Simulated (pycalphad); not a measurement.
## Effect of Zn content in Al-Sn-Zn

Source of the numbers: pycalphad with the COST 507 light-alloy database (1999); pressure 1 atm. The data set is of 1999 and partly superseded. Phase fractions are per mole of atoms.

```json
[
 {"alloy": "Al-0.33Sn-0.14Zn (at.%)", "liquidus (K)": "931", "first solid": "FCC_A1", "solidus (K)": "501", "phases at 580 K": "FCC_A1 1.00, LIQUID under 0.01"},
 {"alloy": "Al-0.33Sn-0.43Zn (at.%)", "liquidus (K)": "930", "first solid": "FCC_A1", "solidus (K)": "499", "phases at 580 K": "FCC_A1 1.00, LIQUID under 0.01"},
 {"alloy": "Al-0.33Sn-0.57Zn (at.%)", "liquidus (K)": "929", "first solid": "FCC_A1", "solidus (K)": "498", "phases at 580 K": "FCC_A1 1.00, LIQUID under 0.01"},
 {"alloy": "Al-0.33Sn-2.28Zn (at.%)", "liquidus (K)": "923", "first solid": "FCC_A1", "solidus (K)": "487", "phases at 580 K": "FCC_A1 1.00, LIQUID under 0.01"}
]
```

FCC_A1 is fcc.
